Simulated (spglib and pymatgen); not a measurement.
Space group P4/ncc, origin choice 1 (No. 130); a = b = 10.882 Å, c = 6.162 Å, α = β = γ = 90.00°

```json
[
 {"atom": "Yb", "site": "16g", "symmetry": "1", "x": "0.2913", "y": "0.0853", "z": "0.1345"},
 {"atom": "Yb", "site": "4b", "symmetry": "-4..", "x": "0.0000", "y": "0.0000", "z": "0.0000"},
 {"atom": "Ir", "site": "8f", "symmetry": "..2", "x": "0.3461", "y": "0.3461", "z": "0.2500"},
 {"atom": "Ir", "site": "4c", "symmetry": "4..", "x": "0.0000", "y": "0.5000", "z": "0.1200"}
]
```

All Yb atoms are moved by 0.15 Å along [001], the rest is kept.

Task: Which space group has the crystal after this change?

Result: Tetragonal, point group 4mm (order 8, from 16), Pearson symbol tP32. Sites in one of the equivalent settings:

Space group P4cc (No. 103); a = 10.882 Å, b = 10.882 Å, c = 6.162 Å, α = 90.00°, β = 90.00°, γ = 90.00°

```
atom  site  symmetry       x       y       z
----  ----  --------  ------  ------  ------
Yb      8d         1  0.2087  0.0853  0.3899
Yb      8d         1  0.4147  0.2913  0.1588
Yb      4c       2..  0.0000  0.5000  0.0243
Ir      8d         1  0.1539  0.3461  0.2500
Ir      2a       4..  0.0000  0.0000  0.1200
Ir      2b       4..  0.5000  0.5000  0.3800
```

Structure: Materials Project mp-1198012, relaxed with DFT. Analysis: spglib and pymatgen, 0.01 Å.
